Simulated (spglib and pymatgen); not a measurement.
## Dy(GeRh)2 structure problem

```
CELL_PARAMETERS angstrom
     -2.05167     2.05167     5.14730
      2.05167    -2.05167     5.14730
      2.05167     2.05167    -5.14730
ATOMIC_POSITIONS crystal
  Dy 0.00000 0.00000 0.00000
  Ge 0.62144 0.62144 0.00000
  Ge 0.37856 0.37856 0.00000
  Rh 0.75000 0.25000 0.50000
  Rh 0.25000 0.75000 0.50000
```

Give the reciprocal lattice vectors (with 2π) and the volume of the Brillouin zone.

rows in 1/Å:
```
0.0000  1.5312  0.6103
1.5312  0.0000  0.6103
1.5312  1.5312  0.0000
```

Zone volume 2.862 Å⁻³.

Reduce the Γ-centred 16×16×16 Monkhorst–Pack mesh by symmetry and time reversal: how many points are left?

349 of 4096.

The structure is the DFT-relaxed one (GGA, GGA+U or r2SCAN) of Materials Project entry mp-4337. (spglib and pymatgen; tolerance 0.01 Å.)
